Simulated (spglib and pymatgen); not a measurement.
**TbCuGe in P6₃mc**

```cif
data_Cu2Ge2Tb2
_chemical_formula_sum 'Tb2 Cu2 Ge2'
_space_group_name_H-M_alt 'P63mc'
_space_group_IT_number 186
_space_group_name_Hall 'P 6c -2c'
_cell_length_a 4.21970
_cell_length_b 4.21970
_cell_length_c 7.38857
_cell_angle_alpha 90.000
_cell_angle_beta 90.000
_cell_angle_gamma 120.000
loop_
_atom_site_label
_atom_site_type_symbol
_atom_site_symmetry_multiplicity
_atom_site_Wyckoff_symbol
_atom_site_fract_x
_atom_site_fract_y
_atom_site_fract_z
_atom_site_occupancy
Tb1 Tb 2 a 0.00000 0.00000 0.25218 1
Cu1 Cu 2 b 0.33333 0.66667 0.02599 1
Ge1 Ge 2 b 0.33333 0.66667 0.48233 1
```

Question: Decompose the zone-centre vibrations into irreducible representations and say which are IR or Raman active.

Answer: Point group 6mm, 6 atoms in the primitive cell, 18 modes. Γ = 3A1 + 3B1 + 3E1 + 3E2. Acoustic: A1 + E1. IR active: 2A1 + 2E1. Raman active: 2A1 + 2E1 + 3E2. Silent: 3B1. (Labels as in phonopy's character tables, standard setting.)

Question: State what symmetry allows for the dielectric, piezoelectric and elastic tensors.

Answer: 
| Quantity | Value |
|---|---|
| Point group | 6mm |
| Centre of inversion | no |
| Chiral (Sohncke) group | no |
| Spontaneous polarisation | allowed, components z |
| Dielectric tensor | 2 independent; non-zero ε11, ε22, ε33 |
| Piezoelectric tensor | 3 independent; non-zero d15, d24, d31, d32, d33 |
| Elastic tensor | 5 independent; non-zero C11, C12, C13, C22, C23, C33, C44, C55, C66 |

(Cartesian frame: a along x, b in the xy plane; Voigt indices.)

Coordinates from mp-9387 of the Materials Project (computed, not measured). Worked out with spglib and pymatgen to 0.01 Å.
